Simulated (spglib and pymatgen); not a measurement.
The cell below is in an arbitrary setting: basis, origin, orientation and order of atoms are not standard.

```cif
data_AgAl4InSe8
_chemical_formula_sum 'Ag1 Al4 In1 Se8'
_space_group_name_H-M_alt 'P 1'
_space_group_IT_number 1
_cell_length_a 6.76878
_cell_length_b 10.63691
_cell_length_c 8.16562
_cell_angle_alpha 112.883
_cell_angle_beta 52.902
_cell_angle_gamma 129.745
loop_
_space_group_symop_operation_xyz
  'x, y, z'
loop_
_atom_site_label
_atom_site_type_symbol
_atom_site_fract_x
_atom_site_fract_y
_atom_site_fract_z
_atom_site_occupancy
Ag1 Ag 0.07230 0.66432 0.05156 1
Al1 Al 0.55272 0.16432 0.06135 1
Al2 Al 0.82495 0.90791 0.53679 1
Al3 Al 0.10614 0.66432 0.53464 1
Al4 Al 0.33777 0.42073 0.05727 1
In1 In 0.58884 0.16432 0.54329 1
Se1 Se 0.84760 0.16378 0.68521 1
Se2 Se 0.84868 0.16486 0.14207 1
Se3 Se 0.35172 0.66168 0.64762 1
Se4 Se 0.04883 0.89757 0.67698 1
Se5 Se 0.53428 0.39792 0.19512 1
Se6 Se 0.58233 0.43107 0.68286 1
Se7 Se 0.06708 0.93072 0.17962 1
Se8 Se 0.35700 0.66696 0.17344 1
```

Task: What is the symmetry of this crystal? Give space group, standard cell and sites.

Result: Monoclinic, point group 2, Pearson symbol mS28; the primitive cell holds 14 atoms. Sites, in one of the equivalent choices of origin:

Space group C2 (No. 5); a = 8.166 Å, b = 10.798 Å, c = 8.179 Å, α = γ = 90.00°, β = 90.37°

| atom | site | symmetry | x | y | z |
|---|---|---|---|---|---|
| Al | 2b | 2 | 0.5000 | 0.4864 | 0.5000 |
| Al | 2a | 2 | 0.0000 | 0.5131 | 0.0000 |
| Al | 4c | 1 | 0.2398 | 0.7507 | 0.2436 |
| In | 2b | 2 | 0.5000 | 0.0044 | 0.5000 |
| Ag | 2a | 2 | 0.0000 | 0.9961 | 0.0000 |
| Se | 4c | 1 | 0.2629 | 0.1372 | 0.0026 |
| Se | 4c | 1 | 0.2284 | 0.1341 | 0.5005 |
| Se | 4c | 1 | 0.4922 | 0.3603 | 0.2664 |
| Se | 4c | 1 | 0.0029 | 0.3678 | 0.7668 |

Coordinates from mp-1228721 of the Materials Project (computed, not measured). Worked out with spglib and pymatgen to 0.01 Å.
